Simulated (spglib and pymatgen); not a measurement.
Space group I4/mmm (No. 139); a = 4.0601 Å, b = 4.0601 Å, c = 12.9227 Å, α = 90.00°, β = 90.00°, γ = 90.00°

| atom | site | symmetry | x | y | z |
|---|---|---|---|---|---|
| Nd | 4e | 4mm | 0.0000 | 0.0000 | 0.3400 |
| Te | 2a | 4/mmm | 0.0000 | 0.0000 | 0.0000 |
| O | 4d | -4m2 | 0.0000 | 0.5000 | 0.2500 |

Describe the stacking of atomic layers parallel to (110) and the surface mesh of an ideal cut.

Surface mesh 5.742 Å × 7.070 Å, angle 114.0°, area 37.10 Å². The stacking repeats (up to a lateral shift) every 2.871 Å. Layers (atoms within 0.1 Å grouped), per mesh:

```json
[
 {"layer": "1", "height (Å)": "0.00", "atoms": "O2", "formal charge": "-4", "gap to next (Å)": "1.44"},
 {"layer": "2", "height (Å)": "1.44", "atoms": "Nd2 Te", "formal charge": "+4", "gap to next (Å)": "1.44"}
]
```

With formal charges Nd +3, Te -2, O -2: every repeat unit of whole layers carries a dipole, Tasker type III (polar); the ideal cut needs charge compensation.

Coordinates from mp-5459 of the Materials Project (computed, not measured). (spglib and pymatgen; tolerance 0.01 Å.)
